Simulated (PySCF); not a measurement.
Gas-phase reaction: SnCl4 + 3 SnH2 = 4 SnHCl + H2

Method: PySCF energies plus ideal-gas RRHO corrections (1 bar). † marks an energy on the PBE0/def2-TZVP geometry and frequencies. MP2 freezes the core. All species are closed-shell singlets. Sn: scalar-relativistic def2 core potential, no spin-orbit coupling. SnH2, SnHCl: computed as isolated molecules; such fragments, hydroxides, amides, oligomers or adducts are transient or little studied in the gas. MP2 isn't extrapolated to the basis-set limit.

LDA/def2-TZVP† gives ΔH°(298 K) = -130 kJ.

### Question
What do MP2/def2-SVP†, r2SCAN/def2-TZVP†, PBE/def2-TZVP† give?

### Answer
MP2/def2-SVP†: -87 kJ; r2SCAN/def2-TZVP†: -146 kJ; PBE/def2-TZVP†: -168 kJ. For scale, ΔH°(298 K) is -130 kJ at this level, -129 kJ at ωB97M-V/def2-TZVP†, and runs from -289 to -87 kJ over the 18 levels computed.
